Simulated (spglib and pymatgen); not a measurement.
# Nb₄Co₄Si₇: one structure

Space group I4/mmm (No. 139); a = b = 12.5101 Å, c = 4.9561 Å, α = β = γ = 90.00°

| atom | site | symmetry | x | y | z |
|---|---|---|---|---|---|
| Nb | 8j | m2m. | 0.0000 | 0.1918 | 0.5000 |
| Nb | 8h | m.2m | 0.1341 | 0.1341 | 0.0000 |
| Co | 16k | ..2 | 0.1485 | 0.3515 | 0.2500 |
| Si | 8h | m.2m | 0.2905 | 0.2905 | 0.0000 |
| Si | 8j | m2m. | 0.0945 | 0.5000 | 0.0000 |
| Si | 4e | 4mm | 0.0000 | 0.0000 | 0.2494 |
| Si | 8i | m2m. | 0.0000 | 0.2997 | 0.0000 |

Primitive lattice vectors (Å):
```
-6.2551   6.2551   2.4780
 6.2551  -6.2551   2.4780
 6.2551   6.2551  -2.4780
```

**Question.** Give the reciprocal lattice vectors (with 2π) and the volume of the Brillouin zone.

**Answer.** rows in 1/Å:
```
0.0000  0.5022  1.2678
0.5022  0.0000  1.2678
0.5022  0.5022  0.0000
```

Zone volume 0.6396 Å⁻³.

**Question.** Reduce the Γ-centred 7×7×7 Monkhorst–Pack mesh by symmetry and time reversal: how many points are left?

**Answer.** 40 of 343.

The structure is the DFT-relaxed one (GGA, GGA+U or r2SCAN) of Materials Project entry mp-984586. Analysis: spglib and pymatgen, 0.01 Å.
